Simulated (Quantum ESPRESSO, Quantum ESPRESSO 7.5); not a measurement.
# Complex bands of LiMgF3 (cubic perovskite type) under compression and tension

Wanted: energy, gap and decay constants of LiMgF3 (cubic perovskite type) over a range of lattice constants.

Method: plane-wave DFT, PBE, GBRV ultrasoft pseudopotentials, in Quantum ESPRESSO 7.5.

Report form: the programs' logs are mostly left out.

The structure was built from a prototype and need not be the compound's stable phase.

## Step 1: The structure

The structure is cubic, space group Pm-3m (No. 221). The conventional cell has a = 3.690 Å, b = 3.690 Å, c = 3.690 Å, α = 90.00°, β = 90.00°, γ = 90.00°. Nearest to Li lie 12 F at 2.61 Å. Nearest to F lie 2 Mg at 1.84 Å. Nearest to Mg lie 6 F at 1.84 Å. Farther neighbours and most contacts between anions are not listed.

## Step 2: SCF with pw.x, a = 3.69 Å

pwcond needs a cell whose third axis lies along the current and stands perpendicular to the other two.

a0.scf.in

```
&control
  prefix = 'a0.scf'
  outdir = './out'
  pseudo_dir = './pseudo'
  calculation = 'scf'
  tprnfor = .true.
/
&system
  ibrav = 0
  nat = 5
  ntyp = 3
  ecutwfc = 40
  ecutrho = 200
  occupations = 'fixed'
  nbnd = 21
/
&electrons
  conv_thr = 1e-09
  mixing_beta = 0.6
  electron_maxstep = 120
/
ATOMIC_SPECIES
  Li  6.9400  li_pbe_v1.4.uspp.F.UPF
  F   18.9984  f_pbe_v1.4.uspp.F.UPF
  Mg  24.3050  mg_pbe_v1.4.uspp.F.UPF
CELL_PARAMETERS angstrom
  3.69000000000000 0.00000000000000 0.00000000000000
  0.00000000000000 3.69000000000000 0.00000000000000
  0.00000000000000 0.00000000000000 3.69000000000000
ATOMIC_POSITIONS crystal
  Li  0.000000000000 0.000000000000 0.000000000000
  F   0.500000000000 0.500000000000 0.000000000000
  Mg  0.500000000000 0.500000000000 0.500000000000
  F   0.500000000000 0.000000000000 0.500000000000
  F   0.000000000000 0.500000000000 0.500000000000
K_POINTS automatic
  6 6 6 0 0 0
```

Started as:

```bash
$ OMP_NUM_THREADS=1 mpirun -n 2 pw.x -nk 2 -in a0.scf.in > a0.scf.out
```

Run time: 4.8 s. Hardware: 2 MPI ranks of Intel Xeon Platinum 8375C at 2.90GHz (Ice Lake), shared host; peak memory 0.19 GiB; 9.3 s of CPU time.

Numbers from this step:

| Property | Result |
| --- | --- |
| free energy | -3894.9249 eV |
| valence top, on the run's zero | 2.134 eV |
| conduction bottom, on the run's zero | 8.749 eV |
| gap by band count | 6.615 eV |

## Step 3: Complex band structure, a = 3.69 Å

ikind = 0 solves one period of the crystal for all kz, real and complex, at each energy and k across. ewind and epsproj trim the two-dimensional plane-wave basis; nz1 sets the subslabs.

a0.cbs.in

```
&inputcond
  outdir = './out'
  prefixl = 'a0.scf'
  band_file = 'a0.cbs'
  ikind = 0
  ewind = 4.0
  epsproj = 1e-05
  nz1 = 7
  energy0 = 9.45
  denergy = -0.35
/
3
  0.00000000 0.00000000 1.00000000
  0.50000000 0.00000000 1.00000000
  0.50000000 0.50000000 1.00000000
31
```

Started as:

```bash
$ OMP_NUM_THREADS=1 mpirun -n 2 pwcond.x -in a0.cbs.in > a0.cbs.out
```

Elapsed: 52 s, on 2 MPI ranks; peak memory 0.15 GiB.

Numbers from this step:

| Quantity | Value |
| --- | --- |
| peak of the smallest κ at the zone centre | 0.564 Å⁻¹ |
| energy of the peak at the zone centre | 2.8 eV |
| peak of the smallest κ at (1/2, 0) | 0.719 Å⁻¹ |

K across = (0, 0) in the cell's reciprocal vectors; values within 0.0025 1/Å of each other count once, columns are sorted by size at each energy, a dash where no further value was kept. The Im kz of the slowest decaying states by energy, zero at the highest filled level of the SCF mesh:

| energy (eV) | decay 1 (Å⁻¹) | decay 2 (Å⁻¹) | decay 3 (Å⁻¹) |
| --- | --- | --- | --- |
| -1.05 | 0.999 | 1.02 | 1.75 |
| -0.70 | 0.369 | 0.428 | 1.03 |
| -0.35 | 0.197 | 0.358 | 0.582 |
| 0.00 | 0.319 | 0.529 | 0.689 |
| 0.35 | 0.394 | 0.632 | 0.758 |
| 0.70 | 0.446 | 0.708 | 0.807 |
| 1.05 | 0.485 | 0.769 | 0.844 |
| 1.40 | 0.514 | 0.819 | 0.873 |
| 1.75 | 0.536 | 0.861 | 0.895 |
| 2.10 | 0.55 | 0.897 | 0.913 |
| 2.45 | 0.56 | 0.926 | 1.06 |
| 2.80 | 0.564 | 0.937 | 0.956 |
| 3.15 | 0.563 | 0.945 | 0.979 |
| 3.50 | 0.557 | 0.951 | 1.00 |
| 3.85 | 0.546 | 0.954 | 1.02 |
| 4.55 | 0.507 | 0.956 | 1.04 |
| 4.90 | 0.478 | 0.955 | 1.03 |
| 5.25 | 0.441 | 0.952 | 1.03 |
| 5.60 | 0.392 | 0.948 | 1.02 |
| 5.95 | 0.327 | 0.943 | 1.02 |
| 6.30 | 0.232 | 0.937 | 1.01 |
| 6.65 | 0.929 | 1.01 | 1.11 |
| 7.00 | 0.92 | 0.999 | 1.12 |
| 7.35 | 0.91 | 0.991 | 1.12 |
| 7.70 | 0.9 | 0.983 | 1.13 |
| 8.05 | 0.887 | 0.974 | 1.13 |
| 8.40 | 0.874 | 0.964 | 1.12 |
| 8.75 | 0.86 | 0.953 | 1.10 |
| 9.10 | 0.063 | 0.844 | 0.942 |
| 9.45 | 0.081 | 0.827 | 0.93 |

K across = (1/2, 0) in the cell's reciprocal vectors; values within 0.0025 1/Å of each other count once, columns are sorted by size at each energy, a dash where no further value was kept. Im kz of the slowest decaying states against energy, zero at the highest filled level of the SCF mesh:

| energy (eV) | decay 1 (Å⁻¹) | decay 2 (Å⁻¹) | decay 3 (Å⁻¹) |
| --- | --- | --- | --- |
| -1.05 | 0.75 | 0.838 | 1.36 |
| -0.70 | 0.925 | 0.964 | 1.37 |
| -0.35 | 0.32 | 0.361 | 1.02 |
| 0.00 | 0.071 | 0.451 | 0.527 |
| 0.35 | 0.402 | 0.531 | 0.635 |
| 0.70 | 0.56 | 0.586 | 0.715 |
| 1.05 | 0.626 | 0.682 | 0.78 |
| 1.40 | 0.656 | 0.789 | 0.832 |
| 1.75 | 0.679 | 0.876 | 0.893 |
| 2.10 | 0.695 | 0.913 | 1.01 |
| 2.45 | 0.707 | 0.945 | 1.18 |
| 2.80 | 0.715 | 0.973 | 1.18 |
| 3.15 | 0.719 | 0.996 | 1.17 |
| 3.50 | 0.719 | 1.02 | 1.17 |
| 3.85 | 0.717 | 1.03 | 1.16 |
| 4.55 | 0.703 | 1.06 | 1.16 |
| 4.90 | 0.692 | 1.08 | 1.15 |
| 5.25 | 0.677 | 1.09 | 1.15 |
| 5.60 | 0.66 | 1.10 | 1.14 |
| 5.95 | 0.639 | 1.10 | 1.14 |
| 6.30 | 0.615 | 1.11 | 1.13 |
| 6.65 | 0.586 | 1.11 | 1.12 |
| 7.00 | 0.552 | 1.07 | 1.10 |
| 7.35 | 0.513 | 1.00 | 1.09 |
| 7.70 | 0.465 | 0.933 | 1.07 |
| 8.05 | 0.405 | 0.862 | 1.05 |
| 8.40 | 0.327 | 0.784 | 1.03 |
| 8.75 | 0.209 | 0.692 | 1.00 |
| 9.10 | 0.575 | 0.977 | 1.07 |
| 9.45 | 0.404 | 0.949 | 1.06 |

K across = (1/2, 1/2) in the cell's reciprocal vectors; values within 0.0025 1/Å of each other count once, columns are sorted by size at each energy, a dash where no further value was kept. Im kz of the slowest decaying states against energy, zero at the highest filled level of the SCF mesh:

| energy (eV) | decay 1 (Å⁻¹) | decay 2 (Å⁻¹) | decay 3 (Å⁻¹) |
| --- | --- | --- | --- |
| -1.05 | 0.376 | 1.20 | 1.38 |
| -0.70 | 0.537 | 1.39 | 1.49 |
| -0.35 | 0.648 | 1.29 | 1.40 |
| 0.00 | 0.308 | 0.735 | 1.40 |
| 0.35 | 0.376 | 0.805 | 1.25 |
| 0.70 | 0.528 | 0.863 | 1.39 |
| 1.05 | 0.645 | 0.911 | 1.38 |
| 1.40 | 0.745 | 0.952 | 1.36 |
| 1.75 | 0.838 | 0.986 | 1.35 |
| 2.10 | 0.931 | 1.01 | 1.33 |
| 2.45 | 1.03 | 1.04 | 1.31 |
| 2.80 | 1.06 | 1.16 | 1.29 |
| 3.15 | 1.07 | 1.27 | 1.34 |
| 3.50 | 1.08 | 1.25 | 1.35 |
| 3.85 | 1.09 | 1.23 | 1.35 |
| 4.55 | 1.10 | 1.18 | 1.35 |
| 4.90 | 1.10 | 1.15 | 1.34 |
| 5.25 | 1.10 | 1.12 | 1.33 |
| 5.60 | 1.09 | 1.10 | 1.21 |
| 5.95 | 1.06 | 1.10 | 1.12 |
| 6.30 | 1.03 | 1.05 | 1.09 |
| 6.65 | 0.99 | 0.993 | 1.08 |
| 7.00 | 0.937 | 0.956 | 1.08 |
| 7.35 | 0.885 | 0.916 | 1.07 |
| 7.70 | 0.834 | 0.874 | 1.05 |
| 8.05 | 0.782 | 0.829 | 1.04 |
| 8.40 | 0.728 | 0.779 | 1.03 |
| 8.75 | 0.67 | 0.723 | 1.01 |
| 9.10 | 0.606 | 0.66 | 0.995 |
| 9.45 | 0.533 | 0.586 | 0.976 |

## Step 4: Self-consistent run, a = 3.807 Å

a1.scf.in, as its differences from the input of step 2:

```diff
@@ -1,3 +1,3 @@
 &control
-  prefix = 'a0.scf'
+  prefix = 'a1.scf'
   outdir = './out'
@@ -26,5 +26,5 @@
 CELL_PARAMETERS angstrom
-  3.69000000000000 0.00000000000000 0.00000000000000
-  0.00000000000000 3.69000000000000 0.00000000000000
-  0.00000000000000 0.00000000000000 3.69000000000000
+  3.80700000000000 0.00000000000000 0.00000000000000
+  0.00000000000000 3.80700000000000 0.00000000000000
+  0.00000000000000 0.00000000000000 3.80700000000000
 ATOMIC_POSITIONS crystal
```

Started as:

```bash
$ OMP_NUM_THREADS=1 mpirun -n 2 pw.x -nk 2 -in a1.scf.in > a1.scf.out
```

Run time: 5.8 s. Hardware: 2 MPI ranks; peak memory 0.2 GiB.

This step gave:

```
free energy                          : -3895.3056 eV
valence top, on the run's zero       : 1.315 eV
conduction bottom, on the run's zero : 7.507 eV
gap by band count                    : 6.192 eV
```

## Step 5: Complex bands with pwcond.x, a = 3.807 Å

a1.cbs.in, as its differences from the input of step 3:

```diff
@@ -2,4 +2,4 @@
   outdir = './out'
-  prefixl = 'a0.scf'
-  band_file = 'a0.cbs'
+  prefixl = 'a1.scf'
+  band_file = 'a1.cbs'
   ikind = 0
```

Started as:

```bash
$ OMP_NUM_THREADS=1 mpirun -n 2 pwcond.x -in a1.cbs.in > a1.cbs.out
```

Run time: 60 s. Hardware: 2 MPI ranks; peak memory 0.15 GiB; 2 min of CPU time.

This step gave:

* peak of the smallest κ at the zone centre: 0.547 Å⁻¹
* peak of the smallest κ at (1/2, 0): 0.718 Å⁻¹

K across = (0, 0) in the cell's reciprocal vectors; values within 0.0025 1/Å of each other count once, columns are sorted by size at each energy, a dash where no further value was kept. The Im kz of the slowest decaying states by energy, zero at the highest filled level of the SCF mesh:

| energy (eV) | decay 1 (Å⁻¹) | decay 2 (Å⁻¹) | decay 3 (Å⁻¹) |
| --- | --- | --- | --- |
| -1.05 | 0.301 | 1.00 | 1.06 |
| -0.70 | 0.218 | 0.251 | 0.6 |
| 0.00 | 0.315 | 0.528 | 0.679 |
| 0.35 | 0.391 | 0.638 | 0.756 |
| 1.05 | 0.481 | 0.782 | 0.847 |
| 1.40 | 0.508 | 0.834 | 0.877 |
| 2.10 | 0.54 | 0.915 | 1.05 |
| 2.45 | 0.546 | 0.931 | 0.947 |
| 2.80 | 0.547 | 0.941 | 0.975 |
| 3.50 | 0.531 | 0.953 | 1.02 |
| 3.85 | 0.515 | 0.956 | 1.03 |
| 4.55 | 0.463 | 0.957 | 1.02 |
| 4.90 | 0.425 | 0.955 | 1.01 |
| 5.60 | 0.306 | 0.946 | 1 |
| 5.95 | 0.202 | 0.94 | 0.993 |
| 6.30 | 0.933 | 0.984 | 1.13 |
| 7.00 | 0.914 | 0.966 | 1.14 |
| 7.35 | 0.903 | 0.955 | 1.15 |
| 8.05 | 0.878 | 0.931 | 1.13 |
| 8.40 | 0.863 | 0.918 | 1.10 |
| 9.10 | 0.04 | 0.83 | 0.888 |
| 9.45 | 0.812 | 0.872 | 0.99 |

## Step 6: Ground state, a = 3.925 Å

a2.scf.in, as its differences from the input of step 4:

```diff
@@ -1,3 +1,3 @@
 &control
-  prefix = 'a1.scf'
+  prefix = 'a2.scf'
   outdir = './out'
@@ -26,5 +26,5 @@
 CELL_PARAMETERS angstrom
-  3.80700000000000 0.00000000000000 0.00000000000000
-  0.00000000000000 3.80700000000000 0.00000000000000
-  0.00000000000000 0.00000000000000 3.80700000000000
+  3.92500000000000 0.00000000000000 0.00000000000000
+  0.00000000000000 3.92500000000000 0.00000000000000
+  0.00000000000000 0.00000000000000 3.92500000000000
 ATOMIC_POSITIONS crystal
```

Started as:

```bash
$ OMP_NUM_THREADS=1 mpirun -n 2 pw.x -nk 2 -in a2.scf.in > a2.scf.out
```

Run time: 5.6 s. Hardware: 2 MPI ranks; peak memory 0.2 GiB; 11 s of CPU time.

Read from the output:

- free energy: -3895.4084 eV
- valence top, on the run's zero: 0.6016 eV
- conduction bottom, on the run's zero: 6.406 eV
- gap by band count: 5.805 eV

The run needed 9 iterations to bring the estimated error under 1e-09 Ry.

## Step 7: Complex band structure, a = 3.925 Å

a2.cbs.in, as its differences from the input of step 5:

```diff
@@ -2,4 +2,4 @@
   outdir = './out'
-  prefixl = 'a1.scf'
-  band_file = 'a1.cbs'
+  prefixl = 'a2.scf'
+  band_file = 'a2.cbs'
   ikind = 0
```

Started as:

```bash
$ OMP_NUM_THREADS=1 mpirun -n 2 pwcond.x -in a2.cbs.in > a2.cbs.out
```

Wall time 64 s (2 MPI ranks); peak memory 0.15 GiB.

Read from the output:

- peak of the smallest κ at the zone centre: 0.532 Å⁻¹
- energy of the peak at the zone centre: 2.45 eV
- peak of the smallest κ at (1/2, 0): 0.715 Å⁻¹

K across = (0, 0) in the cell's reciprocal vectors; values within 0.0025 1/Å of each other count once, columns are sorted by size at each energy, a dash where no further value was kept. Table of Im kz of the slowest decaying states by energy, zero at the highest filled level of the SCF mesh:

| energy (eV) | decay 1 (Å⁻¹) | decay 2 (Å⁻¹) | decay 3 (Å⁻¹) |
| --- | --- | --- | --- |
| -1.05 | 0.48 | 0.985 | 1.11 |
| -0.70 | 0.793 | 1 | 1.73 |
| 0.00 | 0.31 | 0.526 | 0.669 |
| 0.35 | 0.388 | 0.644 | 0.754 |
| 1.05 | 0.477 | 0.795 | 0.851 |
| 1.40 | 0.502 | 0.849 | 0.881 |
| 2.10 | 0.529 | 0.921 | 0.933 |
| 2.45 | 0.532 | 0.934 | 0.966 |
| 2.80 | 0.529 | 0.944 | 0.995 |
| 3.50 | 0.505 | 0.955 | 1.02 |
| 3.85 | 0.483 | 0.958 | 1.01 |
| 4.55 | 0.415 | 0.956 | 0.997 |
| 4.90 | 0.364 | 0.953 | 0.99 |
| 5.60 | 0.184 | 0.943 | 0.972 |
| 5.95 | 0.936 | 0.962 | 1.15 |
| 6.30 | 0.927 | 0.951 | 1.15 |
| 7.00 | 0.907 | 0.927 | 1.17 |
| 7.35 | 0.895 | 0.913 | 1.15 |
| 8.05 | 0.866 | 0.882 | 1.10 |
| 8.40 | 0.046 | 0.85 | 0.865 |
| 9.10 | 0.814 | 0.826 | 0.989 |
| 9.45 | 0.794 | 0.803 | 0.946 |

K across = (1/2, 0) in the cell's reciprocal vectors; values within 0.0025 1/Å of each other count once, columns are sorted by size at each energy, a dash where no further value was kept. The Im kz of the slowest decaying states by energy, zero at the highest filled level of the SCF mesh:

| energy (eV) | decay 1 (Å⁻¹) | decay 2 (Å⁻¹) | decay 3 (Å⁻¹) |
| --- | --- | --- | --- |
| -1.05 | 0.05 | 0.101 | 0.735 |
| -0.70 | 0.801 | 0.851 | 1.21 |
| 0.00 | 0.067 | 0.447 | 0.527 |
| 0.35 | 0.432 | 0.537 | 0.65 |
| 1.05 | 0.637 | 0.729 | 0.808 |
| 1.40 | 0.666 | 0.845 | 0.864 |
| 2.10 | 0.701 | 0.949 | 1.12 |
| 2.45 | 0.71 | 0.982 | 1.17 |
| 2.80 | 0.714 | 1.01 | 1.16 |
| 3.50 | 0.711 | 1.06 | 1.14 |
| 3.85 | 0.705 | 1.08 | 1.14 |
| 4.55 | 0.681 | 1.11 | 1.12 |
| 4.90 | 0.664 | 1.11 | 1.12 |
| 5.60 | 0.618 | 1.07 | 1.09 |
| 5.95 | 0.589 | 1.01 | 1.08 |
| 6.30 | 0.554 | 0.947 | 1.07 |
| 7.00 | 0.461 | 0.815 | 1.05 |
| 7.35 | 0.398 | 0.737 | 1.03 |
| 8.05 | 0.175 | 0.522 | 1.01 |
| 8.40 | 0.345 | 0.991 | 1.02 |
| 9.10 | 0.957 | 0.968 | 1.17 |
| 9.45 | 0.938 | 1.17 | 1.24 |

K across = (1/2, 1/2) in the cell's reciprocal vectors; values within 0.0025 1/Å of each other count once, columns are sorted by size at each energy, a dash where no further value was kept. Table of Im kz of the slowest decaying states by energy, zero at the highest filled level of the SCF mesh:

| energy (eV) | decay 1 (Å⁻¹) | decay 2 (Å⁻¹) | decay 3 (Å⁻¹) |
| --- | --- | --- | --- |
| -1.05 | 0.037 | 0.223 | 0.952 |
| -0.70 | 0.445 | 1.21 | 1.32 |
| 0.00 | 0.669 | 1.24 | 1.52 |
| 0.35 | 0.404 | 0.744 | 1.25 |
| 1.05 | 0.689 | 0.856 | 1.25 |
| 1.40 | 0.796 | 0.899 | 1.24 |
| 2.10 | 0.965 | 0.999 | 1.22 |
| 2.45 | 0.99 | 1.11 | 1.21 |
| 2.80 | 1.01 | 1.19 | 1.28 |
| 3.50 | 1.04 | 1.16 | 1.35 |
| 3.85 | 1.05 | 1.14 | 1.34 |
| 4.55 | 1.06 | 1.09 | 1.18 |
| 4.90 | 1.06 | 1.06 | 1.10 |
| 5.60 | 0.991 | 1.01 | 1.06 |
| 5.95 | 0.941 | 0.979 | 1.05 |
| 6.30 | 0.893 | 0.946 | 1.05 |
| 7.00 | 0.797 | 0.874 | 1.03 |
| 7.35 | 0.745 | 0.833 | 1.02 |
| 8.05 | 0.63 | 0.738 | 0.994 |
| 8.40 | 0.562 | 0.681 | 0.978 |
| 9.10 | 0.384 | 0.522 | 0.942 |
| 9.45 | 0.241 | 0.383 | 0.921 |

## Step 8: Ground state, a = 4.043 Å

a3.scf.in, as its differences from the input of step 6:

```diff
@@ -1,3 +1,3 @@
 &control
-  prefix = 'a2.scf'
+  prefix = 'a3.scf'
   outdir = './out'
@@ -26,5 +26,5 @@
 CELL_PARAMETERS angstrom
-  3.92500000000000 0.00000000000000 0.00000000000000
-  0.00000000000000 3.92500000000000 0.00000000000000
-  0.00000000000000 0.00000000000000 3.92500000000000
+  4.04300000000000 0.00000000000000 0.00000000000000
+  0.00000000000000 4.04300000000000 0.00000000000000
+  0.00000000000000 0.00000000000000 4.04300000000000
 ATOMIC_POSITIONS crystal
```

Started as:

```bash
$ OMP_NUM_THREADS=1 mpirun -n 2 pw.x -nk 2 -in a3.scf.in > a3.scf.out
```

Elapsed: 5.1 s, on 2 MPI ranks; peak memory 0.21 GiB; 9.8 s of CPU time.

Numbers from this step:

* free energy: -3895.2987 eV
* valence top, on the run's zero: -0.01459 eV
* conduction bottom, on the run's zero: 5.435 eV
* gap by band count: 5.450 eV

## Step 9: Complex band structure, a = 4.043 Å

a3.cbs.in, as its differences from the input of step 7:

```diff
@@ -2,4 +2,4 @@
   outdir = './out'
-  prefixl = 'a2.scf'
-  band_file = 'a2.cbs'
+  prefixl = 'a3.scf'
+  band_file = 'a3.cbs'
   ikind = 0
```

Started as:

```bash
$ OMP_NUM_THREADS=1 mpirun -n 2 pwcond.x -in a3.cbs.in > a3.cbs.out
```

Elapsed: 71 s, on 2 MPI ranks; peak memory 0.16 GiB; 2.3 min of CPU time.

This step gave:

```
peak of the smallest κ at the zone centre : 0.517 Å⁻¹
energy of the peak at the zone centre     : 2.1 eV
peak of the smallest κ at (1/2, 0)        : 0.711 Å⁻¹
```

[end of part 1 of 2]

[Logs are printed without paths, hosts, clocks, repeated set-up lines and the standing remarks that a program may print on its own settings, such as how far it seeks lower states.]

[Hosts, paths, dates, database ids (printed as entryN), source tags and the programs' standing remarks are cut or masked in the printed files.]

[Maps of the electrostatic potential energy from the unnamed code leave out the sawtooth potential of an applied field or a dipole correction, so their vacuum need not be flat; planar profiles and work functions include it.]
